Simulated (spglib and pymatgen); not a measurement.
BaIBr in Pnma

Space group Pnma (No. 62); a = 8.814 Å, b = 5.124 Å, c = 10.192 Å, α = 90.00°, β = 90.00°, γ = 90.00°

```
atom  site  symmetry       x       y       z
----  ----  --------  ------  ------  ------
Ba      4c       .m.  0.2288  0.2500  0.1249
I       4c       .m.  0.0284  0.7500  0.3318
Br      4c       .m.  0.3565  0.2500  0.4333
```

How many optical modes are there at Γ, of which symmetry, and which show in IR and Raman spectra?

Point group mmm, 12 atoms in the primitive cell, 36 modes. Γ = 6Ag + 3B1g + 6B2g + 3B3g + 3Au + 6B1u + 3B2u + 6B3u. Acoustic: B1u + B2u + B3u. IR active: 5B1u + 2B2u + 5B3u. Raman active: 6Ag + 3B1g + 6B2g + 3B3g. Silent: 3Au. (Labels as in phonopy's character tables, standard setting.)

Coordinates from mp-1214491 of the Materials Project (computed, not measured). (spglib and pymatgen; tolerance 0.01 Å.)
